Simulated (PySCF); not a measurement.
Gas-phase reaction: GeH₂Cl₂ + 2 Cl ⇌ GeCl₄ + 2 H

Energies from PySCF, thermal terms from the rigid-rotor harmonic-oscillator model, ideal gas at 1 bar. † marks an energy on the PBE0/def2-TZVP geometry and frequencies. CCSD(T) freezes the core. Open shells (unrestricted): Cl (multiplicity 2), H (multiplicity 2); the rest are closed-shell singlets. Spin-orbit splitting is ignored; it lowers the true energy and changes the entropy of Cl. Ge: all electrons, no relativistic terms. CCSD(T) isn't extrapolated to the basis-set limit.

```json
[
 {"level": "CCSD(T)/def2-TZVPP†", "ΔH°(298 K), kJ": "(withheld)"},
 {"level": "M06-2X/def2-TZVP†", "ΔH°(298 K), kJ": "-126"},
 {"level": "PBE/def2-TZVP†", "ΔH°(298 K), kJ": "-128"},
 {"level": "r2SCAN/def2-TZVP†", "ΔH°(298 K), kJ": "-117"},
 {"level": "LDA/def2-TZVP†", "ΔH°(298 K), kJ": "(withheld)"}
]
```

Complete the blanks.


- CCSD(T)/def2-TZVPP†, ΔH°(298 K), kJ: -84
- LDA/def2-TZVP†, ΔH°(298 K), kJ: -171
